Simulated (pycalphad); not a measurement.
Computed with pycalphad from the COST 507 light-alloy database (1999), at 1 atm. No gas phase is included, though pure Mg would boil below 1450 K. The database dates from 1999; later assessments differ in places, in temperatures and in the compounds included. Phase fractions are per mole of atoms. Diffusion is slow at the low end, where real alloys seldom reach equilibrium.

### Question
Give the equilibrium state of Mg-96.54Y (wt.%) at 1450 K.

### Answer
hcp, fraction 0.965, with 96.6 Y wt.%; bcc, fraction 0.035, with 94.5 Y wt.%.

### Question
Give the equilibrium state of Mg-96.54Y (wt.%) at 725 K.

### Answer
hcp, fraction 0.833, with 98.9 Y wt.%; MGY_GAMMA, fraction 0.167, with 78.5 Y wt.%.

Database names, with the compositions (at.%) that they take in these runs: MGY_GAMMA: Mg 50 Y 50.
